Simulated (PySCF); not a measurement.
Gas-phase reaction: 2 SnH₄ + 2 Cl → 2 SnH₃Cl + H₂

Computed with PySCF and rigid-rotor harmonic-oscillator thermochemistry at 1 bar. † marks an energy on the PBE0/def2-TZVP geometry and frequencies. MP2 and CCSD(T) freeze the core. Open shells (unrestricted): Cl (multiplicity 2, electronic degeneracy 6); the rest are closed-shell singlets. Spin-orbit splitting is ignored; it lowers the true energy and changes the entropy of Cl. Sn: scalar-relativistic def2 core potential, no spin-orbit coupling. SnH₃Cl: computed as isolated molecules; such fragments, hydroxides, amides, oligomers or adducts are transient or little studied in the gas. MP2 isn't extrapolated to the basis-set limit; its ΔH°(298 K) is -532.6 kJ in def2-SVP and -588.4 kJ in def2-TZVPP. CCSD(T) isn't extrapolated to the basis-set limit; its ΔH°(298 K) is -500.9 kJ in def2-SVP and -545.8 kJ in def2-TZVPP. The harmonic model lacks anharmonicity and excited electronic states, which grow with temperature; levels with a mode under 35 cm⁻¹ are left out.

```csv
level,"ΔE electronic, kJ","ΔH°(298 K), kJ","ΔS°(298 K), J/K","ΔG°(1800 K), kJ"
BLYP/def2-TZVP†,-551,-549,-111,-355
CCSD(T)/def2-SVP†,-502,-501,-111,-307
HF/def2-TZVP†,-428,-426,-111,-232
M06-2X/def2-TZVP†,-612,-610,-111,-416
MP2/def2-SVP†,-534,-533,-111,-338
PBE/def2-TZVP†,-584,-583,-111,-389
LDA/def2-TZVP†,-645,-643,-111,-449
ωB97X-V/def2-TZVP†,-576,-574,-111,-380
```
ΔH° is lowest at LDA/def2-TZVP† and highest at HF/def2-TZVP†. No reference value is set beside these.
